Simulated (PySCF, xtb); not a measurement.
C₄H₆N₂, SMILES N#C/C=C\CN. Other conformers were not sampled.

Harmonic wavenumbers (cm⁻¹) from GFN2-xTB (xtb) at its own minimum, in rising order: 53, 132, 217, 277, 333, 398, 530, 657, 761, 883, 912, 923, 973, 1063, 1116, 1120, 1187, 1257, 1304, 1359, 1458, 1565, 1666, 2367, 2837, 2914, 3059, 3085, 3391, 3426.

### Question
What does B3LYP-D3(BJ)/def2-SVP (PySCF) give at its own minimum? (An estimate is asked for; the answer gives what the named calculation found.)

### Answer
66, 144, 230, 293, 358, 422, 568, 686, 762, 824, 889, 947, 1010, 1075, 1114, 1162, 1222, 1323, 1364, 1430, 1469, 1637, 1700, 2352, 2980, 3032, 3170, 3187, 3497, 3576. Paired by order, the mean absolute difference is 49 cm⁻¹ and the zero-point energies are 58.9 and 60.7 kcal/mol.
